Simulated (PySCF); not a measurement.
Gas-phase reaction: In2O + 6 H ⇌ 2 InH3 + O

Method: PySCF energies (xtb for GFN2) plus ideal-gas RRHO corrections (1 bar). † marks an energy on the PBE0/def2-TZVP geometry and frequencies; other levels use their own. CCSD(T) freezes the core. Open shells (unrestricted): H (multiplicity 2), O (multiplicity 3); the rest are closed-shell singlets. GFN2 has no spin-polarisation term. Spin-orbit splitting is ignored; it lowers the true energy and changes the entropy of O. In: scalar-relativistic def2 core potential, no spin-orbit coupling. InH3: computed as isolated molecules; such fragments, hydroxides, amides, oligomers or adducts are transient or little studied in the gas. CCSD(T) isn't extrapolated to the basis-set limit.

| level | ΔH°(298 K), kJ |
|---|---|
| BLYP/def2-TZVP† | -551 |
| CCSD(T)/def2-SVP† | [?] |
| GFN2-xTB | -391 |
| HF/def2-TZVP† | [?] |
| M06-2X/def2-TZVP† | [?] |
| PBE0/def2-TZVP | [?] |
| LDA/def2-TZVP† | -614 |
| ωB97X-V/def2-TZVP† | -652 |

Problem. What belongs in the gaps?

Solution. 
- CCSD(T)/def2-SVP†, ΔH°(298 K), kJ: -618
- HF/def2-TZVP†, ΔH°(298 K), kJ: -582
- M06-2X/def2-TZVP†, ΔH°(298 K), kJ: -585
- PBE0/def2-TZVP, ΔH°(298 K), kJ: -600
